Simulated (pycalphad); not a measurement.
**Phase fractions of Al-1.515Zn-2.193Mg-8.032Cu (wt.%)**

Computed with pycalphad from the COST 507 light-alloy database (1999), at 1 atm. The data set is of 1999 and partly superseded. Not assessed as a whole: an extrapolation from subsystems, which can miss ternary compounds. Amounts are mole fractions of atoms. Diffusion is slow at the low end, where real alloys seldom reach equilibrium.

| T (°C) | liquid | fcc | ALCU_THETA | SPHASE | LAVES_C14 |
|---|---|---|---|---|---|
| 627 | 1.000 | - | - | - | - |
| 587 | 0.375 | 0.625 | - | - | - |
| 547 | 0.183 | 0.817 | - | - | - |
| 507 | 0.052 | 0.933 | 0.015 | - | - |
| 467 | - | 0.937 | 0.055 | 0.008 | - |
| 427 | - | 0.912 | 0.054 | 0.034 | - |
| 387 | - | 0.896 | 0.051 | 0.053 | - |
| 347 | - | 0.886 | 0.047 | 0.067 | - |
| 307 | - | 0.879 | 0.043 | 0.078 | - |
| 267 | - | 0.874 | 0.039 | 0.087 | - |
| 227 | - | 0.871 | 0.037 | 0.093 | - |
| 187 | - | 0.867 | 0.038 | 0.092 | 0.004 |
| 147 | - | 0.863 | 0.039 | 0.091 | 0.007 |
| 107 | - | 0.861 | 0.040 | 0.090 | 0.009 |

Database names, with the compositions (at.%) that they take in these runs: ALCU_THETA: Al 67 Cu 32; SPHASE: Al 50 Mg 25 Cu 25; LAVES_C14: Zn 53-63 Mg 33 Al 2-8 Cu 1-5.
